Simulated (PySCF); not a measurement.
Gas-phase reaction: 3 GaF + 2 H = GaF₃ + 2 GaH

Computed with PySCF (xtb for GFN2) and rigid-rotor harmonic-oscillator thermochemistry at 1 bar. † marks an energy on the PBE0/def2-TZVP geometry and frequencies; other levels use their own. CCSD(T) freezes the core. 6-31G* has spherical d functions here. Open shells (unrestricted): H (multiplicity 2); the rest are closed-shell singlets. GFN2 has no spin-polarisation term. B3LYP is the form with VWN-RPA correlation. Ga: all electrons, no relativistic terms. GaH: computed as isolated molecules; such fragments, hydroxides, amides, oligomers or adducts are transient or little studied in the gas. CCSD(T) isn't extrapolated to the basis-set limit; its ΔH°(298 K) is -212.4 kJ in def2-SVP and -221.7 kJ in def2-TZVPP. The harmonic model lacks anharmonicity and excited electronic states, which grow with temperature; levels with a mode under 35 cm⁻¹ are left out.

ΔH° and ΔS° at 298 K: B3LYP/6-31G* -170 kJ, -220 J/K; B3LYP/def2-TZVP† -171 kJ, -221 J/K; BLYP/def2-TZVP† -143 kJ, -221 J/K; CCSD(T)/def2-TZVPP† -222 kJ, -221 J/K; GFN2-xTB -3 kJ, -205 J/K.

Question: With the heat capacities included, give log10 K (1 bar) at 800, 1200, 1600, 1800, 2000 K from B3LYP/6-31G*, B3LYP/def2-TZVP†, BLYP/def2-TZVP†, CCSD(T)/def2-TZVPP†, GFN2-xTB.

Answer: 
```
T (K)  B3LYP/6-31G*  B3LYP/def2-TZVP†  BLYP/def2-TZVP†  CCSD(T)/def2-TZVPP†  GFN2-xTB
-----  ------------  ----------------  ---------------  -------------------  --------
800            -0.6              -0.6             -2.5                  2.7     -10.6
1200           -4.4              -4.4             -5.7                 -2.3     -10.7
1600           -6.3              -6.4             -7.3                 -4.7     -10.8
1800           -7.0              -7.0             -7.9                 -5.6     -10.8
2000           -7.5              -7.5             -8.3                 -6.2     -10.8
```
